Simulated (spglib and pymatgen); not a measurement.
Input:

```xyz
32
Lattice="7.0487 0.0000 0.0000 0.0000 5.7324 0.0000 0.0000 0.0000 10.2828" Properties=species:S:1:pos:R:3 pbc="T T T"
Cs     5.6058     1.4331     4.2795
Cs     1.4429     4.2993     6.0033
Cs     4.9672     4.2993     9.4209
Cs     2.0815     1.4331     0.8619
H      5.1754     1.4331     1.3954
H      1.8733     4.2993     8.8874
H      5.3976     4.2993     6.5368
H      1.6511     1.4331     3.7460
H      6.2571     1.4331     0.2167
H      0.7916     4.2993    10.0661
H      4.3160     4.2993     5.3581
H      2.7327     1.4331     4.9247
H      1.8813     1.4331     7.6816
H      5.1674     4.2993     2.6012
H      1.6430     4.2993     2.5402
H      5.4056     1.4331     7.7426
H      0.6676     0.5753     8.3455
H      6.3811     5.1571     1.9373
H      2.8568     5.1571     3.2041
H      4.1919     0.5753     7.0787
H      4.1919     2.2909     7.0787
H      2.8568     3.4415     3.2041
H      6.3811     3.4415     1.9373
H      0.6676     2.2909     8.3455
N      6.1982     1.4331     1.2459
N      0.8505     4.2993     9.0369
N      4.3748     4.2993     6.3873
N      2.6739     1.4331     3.8955
N      0.8565     1.4331     7.7773
N      6.1922     4.2993     2.5055
N      2.6679     4.2993     2.6359
N      4.3808     1.4331     7.6469
```

Question: Determine the space group and list the independent atoms.

Answer: Orthorhombic, point group mmm, Pearson symbol oP32; the primitive cell holds 32 atoms. Sites, in one of the equivalent choices of origin:

Space group Pnma (No. 62); a = 7.049 Å, b = 5.732 Å, c = 10.283 Å, α = β = γ = 90.00°

| atom | site | symmetry | x | y | z |
|---|---|---|---|---|---|
| Cs | 4c | .m. | 0.2953 | 0.2500 | 0.0838 |
| H | 4c | .m. | 0.2342 | 0.2500 | 0.3643 |
| H | 4c | .m. | 0.3877 | 0.2500 | 0.4789 |
| H | 4c | .m. | 0.2331 | 0.7500 | 0.2470 |
| H | 8d | 1 | 0.0947 | 0.1004 | 0.8116 |
| N | 4c | .m. | 0.3793 | 0.2500 | 0.3788 |
| N | 4c | .m. | 0.1215 | 0.2500 | 0.7563 |

Coordinates from mp-1184037 of the Materials Project (computed, not measured). (spglib and pymatgen; tolerance 0.01 Å.)
